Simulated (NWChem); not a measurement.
```tsv
	SMILES	formula	geometry optimised at
A	C/C=C/[SiH2]F	C3H7FSi	B3LYP/6-31G* (spherical d)
B	F[SiH]1OCO1	CH3FO2Si	B3LYP/6-31G* (spherical d)
C	C[Si]C	C2H6Si, singlet	PBE0/def2-SVP
D	C=C=C(F)[SiH2]F	C3H4F2Si	B3LYP/6-31G* (spherical d)
```

Q: Rank by solvation free energy in water, lowest first, as NWChem gives it at M05-2X/6-31G* with SMD on gas-phase geometries. Flexible species stand in one conformer each, which need not be the lowest.

A: B (-4.3 kcal/mol), C (-0.4 kcal/mol), A (0.8 kcal/mol), D (1.5 kcal/mol)
